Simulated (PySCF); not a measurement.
Gas-phase reaction: H₃SiPH₂ + 2 H = PH₃ + SiH₄

Energies from PySCF, thermal terms from the rigid-rotor harmonic-oscillator model, ideal gas at 1 bar. † marks an energy on the PBE0/def2-TZVP geometry and frequencies; other levels use their own. MP2 freezes the core. Open shells (unrestricted): H (multiplicity 2); the rest are closed-shell singlets. MP2 isn't extrapolated to the basis-set limit.

| level | ΔH°(298 K), kJ |
|---|---|
| HF/def2-TZVP† | -350 |
| MP2/def2-TZVPP† | -405 |
| PBE/def2-SVP | ___ |
| PBE0/def2-QZVP† | -409 |
| r2SCAN/def2-TZVP† | ___ |

Question: What belongs in the gaps?

Answer: 
- PBE/def2-SVP, ΔH°(298 K), kJ: -406
- r2SCAN/def2-TZVP†, ΔH°(298 K), kJ: -417
